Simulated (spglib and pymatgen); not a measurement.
Re₂Os(Se₂Cl)₂: a form to analyse

Space group P-1 (No. 2); a = 9.076 Å, b = 9.087 Å, c = 12.177 Å, α = 85.21°, β = 88.14°, γ = 63.38°

| atom | site | symmetry | x | y | z |
|---|---|---|---|---|---|
| Re | 2i | 1 | 0.3488 | 0.6323 | 0.3910 |
| Re | 2i | 1 | 0.5823 | 0.3267 | 0.4091 |
| Re | 2i | 1 | 0.8767 | 0.0389 | 0.1301 |
| Re | 2i | 1 | 0.1729 | 0.0108 | 0.0721 |
| Os | 2i | 1 | 0.3447 | 0.4285 | 0.5591 |
| Os | 2i | 1 | 0.0935 | 0.7691 | 0.0374 |
| Se | 2i | 1 | 0.6317 | 0.2454 | 0.0207 |
| Se | 2i | 1 | 0.5783 | 0.5303 | 0.2521 |
| Se | 2i | 1 | 0.9593 | 0.2655 | 0.1573 |
| Se | 2i | 1 | 0.1905 | 0.1939 | 0.9096 |
| Se | 2i | 1 | 0.1292 | 0.7250 | 0.5383 |
| Se | 2i | 1 | 0.2869 | 0.3913 | 0.3657 |
| Se | 2i | 1 | 0.1402 | 0.8237 | 0.2304 |
| Se | 2i | 1 | 0.5744 | 0.1389 | 0.5729 |
| Cl | 2i | 1 | 0.3910 | 0.0287 | 0.1622 |
| Cl | 2i | 1 | 0.6996 | 0.0811 | 0.2981 |
| Cl | 2i | 1 | 0.2084 | 0.4804 | 0.0836 |
| Cl | 2i | 1 | 0.1457 | 0.3463 | 0.6319 |

Task: List the spots of the zero-order Laue zone for the beam along [011].

Result: one of each Friedel pair, out to 0.48 1/Å (kinematic intensities, thin crystal, no double diffraction; above 0.5 % of the strongest):

| hkl | g (1/Å) | d (Å) | I (%) |
|---|---|---|---|
| 0 1 -1 | 0.154 | 6.508 | 100 |
| 200 | 0.247 | 4.057 | 7.3 |
| 1 2 -2 | 0.287 | 3.489 | 0.7 |
| 0 2 -2 | 0.307 | 3.254 | 19 |
| 2 2 -2 | 0.317 | 3.158 | 14 |
| 2 -1 1 | 0.334 | 2.990 | 2.3 |
| 3 1 -1 | 0.345 | 2.897 | 41 |
| 300 | 0.370 | 2.704 | 1.0 |
| 3 2 -2 | 0.386 | 2.592 | 27 |
| 1 3 -3 | 0.432 | 2.316 | 5.4 |
| 2 3 -3 | 0.437 | 2.289 | 0.9 |
| 3 -1 1 | 0.449 | 2.228 | 2.3 |
| 2 -2 2 | 0.458 | 2.182 | 10 |
| 4 1 -1 | 0.460 | 2.173 | 1.6 |
| 0 3 -3 | 0.461 | 2.169 | 0.7 |
| 3 3 -3 | 0.475 | 2.105 | 68 |

Coordinates from mp-1219275 of the Materials Project (computed, not measured). By spglib and pymatgen, symprec 0.01 Å.
